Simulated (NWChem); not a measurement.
|  | SMILES | formula | geometry optimised at |
|---|---|---|---|
| A | C#CB(N)F | C2H3BFN | PBE0/def2-SVP |
| B | [NH2][GeH]([OH])[OH] | GeNH5O2 | PBE0/def2-SVP |
| C | C[Si](C)(C)C | C4H12Si | PBE0/def2-SVP |
| D | CB(F)CC#N | C3H5BFN | PBE-D3(BJ)/def2-SVP |

### Question
Rank by dipole moment, lowest first, as NWChem gives it at B3LYP/6-31G*. Flexible species stand in one conformer each, which need not be the lowest.

### Answer
C (0.00 D), B (1.79 D), A (2.33 D), D (2.83 D)
